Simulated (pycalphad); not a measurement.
# Phase fractions of Ta-47.7Al (at.%)

All values are pycalphad results on the COST 507 light-alloy database (1999) (1 atm), not direct measurements. The database dates from 1999; later assessments differ in places, in temperatures and in the compounds included. Phase fractions are per mole of atoms. Diffusion is slow at the low end, where real alloys seldom reach equilibrium.

```json
[
 {"T (K)": "2050", "liquid": "1.000", "SIGMA": "-", "AL3TA2_H": "-", "AL3TA2_L": "-"},
 {"T (K)": "1950", "liquid": "0.816", "SIGMA": "0.184", "AL3TA2_H": "-", "AL3TA2_L": "-"},
 {"T (K)": "1850", "liquid": "0.506", "SIGMA": "0.494", "AL3TA2_H": "-", "AL3TA2_L": "-"},
 {"T (K)": "1750", "liquid": "-", "SIGMA": "0.700", "AL3TA2_H": "0.300", "AL3TA2_L": "-"},
 {"T (K)": "1650", "liquid": "-", "SIGMA": "?", "AL3TA2_H": "?", "AL3TA2_L": "-"},
 {"T (K)": "1550", "liquid": "-", "SIGMA": "0.704", "AL3TA2_H": "0.296", "AL3TA2_L": "-"},
 {"T (K)": "1450", "liquid": "-", "SIGMA": "0.698", "AL3TA2_H": "-", "AL3TA2_L": "0.302"},
 {"T (K)": "1350", "liquid": "-", "SIGMA": "0.684", "AL3TA2_H": "-", "AL3TA2_L": "0.316"},
 {"T (K)": "1250", "liquid": "-", "SIGMA": "0.671", "AL3TA2_H": "-", "AL3TA2_L": "0.329"},
 {"T (K)": "1150", "liquid": "-", "SIGMA": "0.659", "AL3TA2_H": "-", "AL3TA2_L": "0.341"},
 {"T (K)": "1050", "liquid": "-", "SIGMA": "0.648", "AL3TA2_H": "-", "AL3TA2_L": "0.352"},
 {"T (K)": "950", "liquid": "-", "SIGMA": "0.637", "AL3TA2_H": "-", "AL3TA2_L": "0.363"},
 {"T (K)": "850", "liquid": "-", "SIGMA": "0.626", "AL3TA2_H": "-", "AL3TA2_L": "0.374"},
 {"T (K)": "750", "liquid": "-", "SIGMA": "?", "AL3TA2_H": "-", "AL3TA2_L": "?"},
 {"T (K)": "650", "liquid": "-", "SIGMA": "0.606", "AL3TA2_H": "-", "AL3TA2_L": "0.394"},
 {"T (K)": "550", "liquid": "-", "SIGMA": "0.596", "AL3TA2_H": "-", "AL3TA2_L": "0.404"}
]
```

### Question
Complete the blanks.

### Answer

- 1650, SIGMA: 0.702
- 1650, AL3TA2_H: 0.298
- 750, SIGMA: 0.616
- 750, AL3TA2_L: 0.384

Database names, with the compositions (at.%) that they take in these runs: SIGMA: Ta 57-64 Al 36-43; AL3TA2_H: Al 60 Ta 40; AL3TA2_L: Al 60 Ta 40.
